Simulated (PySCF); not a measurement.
Gas-phase reaction: 6 SiH₃I = 3 I₂ + 3 SiH₄ + c-Si₃H₆

Energies from PySCF, thermal terms from the rigid-rotor harmonic-oscillator model, ideal gas at 1 bar. † marks an energy on the PBE0/def2-TZVP geometry and frequencies. MP2 and CCSD(T) freeze the core. All species are closed-shell singlets. I: scalar-relativistic def2 core potential, no spin-orbit coupling. c-Si₃H₆: computed as isolated molecules; such fragments, hydroxides, amides, oligomers or adducts are transient or little studied in the gas. MP2 isn't extrapolated to the basis-set limit; its ΔH°(298 K) is 637.9 kJ in def2-SVP and 674.4 kJ in def2-TZVPP. CCSD(T) isn't extrapolated to the basis-set limit; its ΔH°(298 K) is 592.4 kJ in def2-SVP and 617.5 kJ in def2-TZVPP. The harmonic model lacks anharmonicity and excited electronic states, which grow with temperature; levels with a mode under 35 cm⁻¹ are left out.

ΔH° and ΔS° at 298 K: CCSD(T)/def2-SVP† 592 kJ, 76 J/K; HF/def2-TZVP† 661 kJ, 76 J/K; M06-2X/def2-TZVP† 632 kJ, 76 J/K; MP2/def2-SVP† 638 kJ, 76 J/K; MP2/def2-TZVPP† 674 kJ, 76 J/K.

Task: With the heat capacities included, give log10 K (1 bar) at 500, 600, 800, 1000, 1600 K from CCSD(T)/def2-SVP†, HF/def2-TZVP†, M06-2X/def2-TZVP†, MP2/def2-SVP†, MP2/def2-TZVPP†.

Result: 
```json
[
 {"T (K)": "500", "CCSD(T)/def2-SVP†": "-57.8", "HF/def2-TZVP†": "-65.1", "M06-2X/def2-TZVP†": "-62.0", "MP2/def2-SVP†": "-62.6", "MP2/def2-TZVPP†": "-66.4"},
 {"T (K)": "600", "CCSD(T)/def2-SVP†": "-47.5", "HF/def2-TZVP†": "-53.5", "M06-2X/def2-TZVP†": "-50.9", "MP2/def2-SVP†": "-51.4", "MP2/def2-TZVPP†": "-54.6"},
 {"T (K)": "800", "CCSD(T)/def2-SVP†": "-34.5", "HF/def2-TZVP†": "-39.0", "M06-2X/def2-TZVP†": "-37.1", "MP2/def2-SVP†": "-37.5", "MP2/def2-TZVPP†": "-39.9"},
 {"T (K)": "1000", "CCSD(T)/def2-SVP†": "-26.8", "HF/def2-TZVP†": "-30.4", "M06-2X/def2-TZVP†": "-28.8", "MP2/def2-SVP†": "-29.1", "MP2/def2-TZVPP†": "-31.0"},
 {"T (K)": "1600", "CCSD(T)/def2-SVP†": "-15.1", "HF/def2-TZVP†": "-17.4", "M06-2X/def2-TZVP†": "-16.4", "MP2/def2-SVP†": "-16.6", "MP2/def2-TZVPP†": "-17.8"}
]
```
